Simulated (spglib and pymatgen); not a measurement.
NaTl3 structure problem

An unreduced description of a crystal follows.

```
CELL_PARAMETERS angstrom
     -3.66136     6.34167     0.00000
      7.32273     0.00000     5.23566
      0.00000     0.00000    -5.23566
ATOMIC_POSITIONS crystal
  Na 0.77619 0.30093 0.04436
  Na 0.44286 0.63426 0.87769
  Tl 0.78121 0.80344 0.54687
  Tl 0.94537 0.13175 0.37518
  Tl 0.43783 0.13175 0.37518
  Tl 0.27368 0.29591 0.03933
  Tl 0.27368 0.80344 0.54687
  Tl 0.94537 0.63929 0.88272
```

Task: Find the space group, the conventional cell and the occupied Wyckoff positions.

Result: Hexagonal, point group 6/mmm, Pearson symbol hP8; the primitive cell holds 8 atoms. Sites, in one of the equivalent choices of origin:

Space group P6₃/mmc (No. 194); a = b = 7.3227 Å, c = 5.2357 Å, α = β = 90.00°, γ = 120.00°

```
atom  site  symmetry       x       y       z
----  ----  --------  ------  ------  ------
Na      2d      -6m2  0.6667  0.3333  0.2500
Tl      6h       mm2  0.1642  0.3283  0.2500
```

Structure: Materials Project mp-1186197, relaxed with DFT. By spglib and pymatgen, symprec 0.01 Å.
